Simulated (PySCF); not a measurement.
BCl2H3O2Si, SMILES Cl[SiH](B(O)O)Cl. Atoms are numbered in the order given.

```xyz
9

Si    -0.4013    -0.5100     0.2856
Cl    -0.8171     1.1330     1.5334
Cl    -1.6097    -0.3881    -1.4020
B      1.5544    -0.2661    -0.1991
O      2.2095     0.8588     0.1851
O      2.1842    -1.2248    -0.9167
H     -0.8069    -1.7297     1.0278
H      1.6527     1.4619     0.7002
H      3.1060    -0.9964    -1.1125
```

Coordinates come from a B3LYP-D3(BJ)/def2-SVP optimisation. This is a generated structure with no PubChem entry under its InChIKey; it may be hypothetical. One conformer was computed; it need not be the lowest.

Level of theory: PBE/pcSseg-1 (PySCF).

GIAO shieldings, no solvent; atoms listed in one row are averaged. δ = σ(ref) − σ: ²⁹Si against TMS (σ = 335.4 ppm); ³⁵Cl against HCl (σ = 936.5 ppm); ¹¹B against BF3 (σ = 83.9 ppm); ¹⁷O against H2O (σ = 334.3 ppm); ¹H against TMS (σ = 31.49 ppm), references at their B3LYP-D3(BJ)/def2-TZVP geometries, non-relativistic (without spin–orbit terms, shifts of atoms bonded to Cl or Br come out too high).

### Question
Estimate the chemical shifts. (An estimate is asked for; the answer gives what the named calculation found.)

### Answer

| nucleus | atoms | count | δ (ppm) |
|---|---|---|---|
| ²⁹Si | Si1 | 1 | 25.5 |
| ³⁵Cl | Cl2 | 1 | 66.9 |
| ³⁵Cl | Cl3 | 1 | 61.2 |
| ¹¹B | B4 | 1 | 13.9 |
| ¹⁷O | O5 | 1 | 171.9 |
| ¹⁷O | O6 | 1 | 142.6 |
| ¹H | H7 | 1 | 6.37 |
| ¹H | H8 | 1 | 6.22 |
| ¹H | H9 | 1 | 4.95 |
